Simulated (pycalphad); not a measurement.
CALPHAD calculation (pycalphad, COST 507 light-alloy database (1999)), 1 atm. The database dates from 1999; later assessments differ in places, in temperatures and in the compounds included. Diffusion is slow at the low end, where real alloys seldom reach equilibrium.

Molar enthalpy of Ti-16.2Fe (at.%) in equilibrium (SER reference):

```json
[
 {"T (°C)": "1877", "H (kJ/mol)": "73.05", "phases": "liquid"},
 {"T (°C)": "1777", "H (kJ/mol)": "68.43", "phases": "liquid"},
 {"T (°C)": "1677", "H (kJ/mol)": "63.80", "phases": "liquid"},
 {"T (°C)": "1577", "H (kJ/mol)": "59.19", "phases": "liquid"},
 {"T (°C)": "1477", "H (kJ/mol)": "54.65", "phases": "liquid"},
 {"T (°C)": "1427", "H (kJ/mol)": "52.43", "phases": "liquid"},
 {"T (°C)": "1377", "H (kJ/mol)": "50.27", "phases": "liquid"},
 {"T (°C)": "1277", "H (kJ/mol)": "43.03", "phases": "liquid + bcc"},
 {"T (°C)": "1177", "H (kJ/mol)": "33.92", "phases": "bcc + liquid"},
 {"T (°C)": "1127", "H (kJ/mol)": "31.90", "phases": "bcc"},
 {"T (°C)": "1077", "H (kJ/mol)": "30.32", "phases": "bcc"},
 {"T (°C)": "977", "H (kJ/mol)": "27.22", "phases": "bcc"},
 {"T (°C)": "877", "H (kJ/mol)": "24.18", "phases": "bcc"},
 {"T (°C)": "777", "H (kJ/mol)": "21.20", "phases": "bcc"},
 {"T (°C)": "677", "H (kJ/mol)": "17.83", "phases": "bcc + FETI"},
 {"T (°C)": "577", "H (kJ/mol)": "14.58", "phases": "bcc + FETI"},
 {"T (°C)": "477", "H (kJ/mol)": "6.52", "phases": "hcp + FETI"},
 {"T (°C)": "377", "H (kJ/mol)": "3.57", "phases": "hcp + FETI"},
 {"T (°C)": "277", "H (kJ/mol)": "0.72", "phases": "hcp + FETI"}
]
```

Cooling from 1377 °C to 1127 °C, across the freezing range, releases 18.4 kJ/mol, or 374 J/g. The slope is 43 J/(mol K) in the liquid and 32 J/(mol K) just below the solidus, where it includes any heat of precipitation. Liquidus 1337 °C, solidus 1171 °C. Changes were sought between steps of 50 K, so a narrower field can be missed.

Database names, with the compositions (at.%) that they take in these runs: FETI: Ti 50 Fe 50.
